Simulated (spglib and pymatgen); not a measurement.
Space group P4/mmm (No. 123); a = b = 6.0280 Å, c = 11.1336 Å, α = β = γ = 90.00°

| atom | site | symmetry | x | y | z |
|---|---|---|---|---|---|
| Sm | 4i | 2mm. | 0.0000 | 0.5000 | 0.1960 |
| Ga | 2g | 4mm | 0.0000 | 0.0000 | 0.2196 |
| Ga | 4j | m.2m | 0.2812 | 0.2812 | 0.0000 |
| Ga | 2h | 4mm | 0.5000 | 0.5000 | 0.1922 |
| Ga | 8r | ..m | 0.2487 | 0.2487 | 0.3869 |
| Co | 2e | mmm. | 0.0000 | 0.5000 | 0.5000 |
| Co | 1a | 4/mmm | 0.0000 | 0.0000 | 0.0000 |

**Question.** Which reflections appear in the electron diffraction pattern down [1 -1 0]?

**Answer.** one of each Friedel pair, out to 0.54 1/Å (kinematic intensities, thin crystal, no double diffraction; above 0.5 % of the strongest):

```
hkl     g (1/Å)   d (Å)  I (%)
------  -------  ------  -----
001       0.090  11.134    0.6
002       0.180   5.567    1.0
110       0.235   4.262    7.9
111       0.251   3.981    1.0
1 1 -1    0.251   3.981    1.0
003       0.269   3.711    1.3
112       0.295   3.384    0.8
1 1 -2    0.295   3.384    0.8
113       0.357   2.799   10.0
1 1 -3    0.357   2.799   10.0
004       0.359   2.783    1.5
005       0.449   2.227     74
220       0.469   2.131    100
006       0.539   1.856    6.0
223       0.541   1.848    0.7
2 2 -3    0.541   1.848    0.7
```

The structure is the DFT-relaxed one (GGA, GGA+U or r2SCAN) of Materials Project entry mp-570441. (spglib and pymatgen; tolerance 0.01 Å.)
